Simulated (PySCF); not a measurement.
Gas-phase reaction: 2 CrO3 + 3 F2 ⇌ 2 CrO2F2 + 2 FO

Energies from PySCF, thermal terms from the rigid-rotor harmonic-oscillator model, ideal gas at 1 bar. † marks an energy on the PBE0/def2-TZVP geometry and frequencies; other levels use their own. MP2 freezes the core. 6-31G* has spherical d functions here. Open shells (unrestricted): FO (multiplicity 2); the rest are closed-shell singlets. Spin-orbit splitting is ignored; it lowers the true energy and changes the entropy of FO. MP2 isn't extrapolated to the basis-set limit. Strong static correlation: CrO3.

```csv
level,"ΔH°(298 K), kJ"
BLYP/def2-TZVP†,-892
HF/6-31G*,___
M06-2X/def2-TZVP†,-931
MP2/def2-SVP†,___
PBE0/def2-QZVP†,___
PBE0/def2-TZVP,-938
ωB97X-V/def2-TZVP†,-938
```

Complete the blanks.


- HF/6-31G*, ΔH°(298 K), kJ: -1169
- MP2/def2-SVP†, ΔH°(298 K), kJ: -924
- PBE0/def2-QZVP†, ΔH°(298 K), kJ: -956
